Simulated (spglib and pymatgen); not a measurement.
Nd2Fe3CoSi4 in P-4m2

Space group P-4m2 (No. 115); a = b = 3.9955 Å, c = 9.7703 Å, α = β = γ = 90.00°

```
atom  site  symmetry       x       y       z
----  ----  --------  ------  ------  ------
Nd      2g      2mm.  0.0000  0.5000  0.2505
Fe      1d      -4m2  0.0000  0.0000  0.5000
Fe      1a      -4m2  0.0000  0.0000  0.0000
Fe      1c      -4m2  0.5000  0.5000  0.5000
Co      1b      -4m2  0.5000  0.5000  0.0000
Si      2g      2mm.  0.5000  0.0000  0.1134
Si      2g      2mm.  0.5000  0.0000  0.3882
```

All Co atoms are moved by 0.15 Å along [100], the rest is kept.

Q: What space group results, and how do the sites split?

A: Monoclinic, point group m (order 2, from 8), Pearson symbol mP10. Sites in one of the equivalent settings:

Space group Pm (No. 6); a = b = 3.995 Å, c = 9.770 Å, α = β = γ = 90.00°

| atom | site | symmetry | x | y | z |
|---|---|---|---|---|---|
| Nd | 1a | m | 0.5000 | 0.0000 | 0.7495 |
| Nd | 1b | m | 0.0000 | 0.5000 | 0.2505 |
| Fe | 1a | m | 0.0000 | 0.0000 | 0.5000 |
| Fe | 1a | m | 0.0000 | 0.0000 | 0.0000 |
| Fe | 1b | m | 0.5000 | 0.5000 | 0.5000 |
| Co | 1b | m | 0.5375 | 0.5000 | 0.0000 |
| Si | 1b | m | 0.0000 | 0.5000 | 0.8866 |
| Si | 1a | m | 0.5000 | 0.0000 | 0.1134 |
| Si | 1a | m | 0.5000 | 0.0000 | 0.3882 |
| Si | 1b | m | 0.0000 | 0.5000 | 0.6118 |

Structure: Materials Project mp-1220405, relaxed with DFT. Worked out with spglib and pymatgen to 0.01 Å.
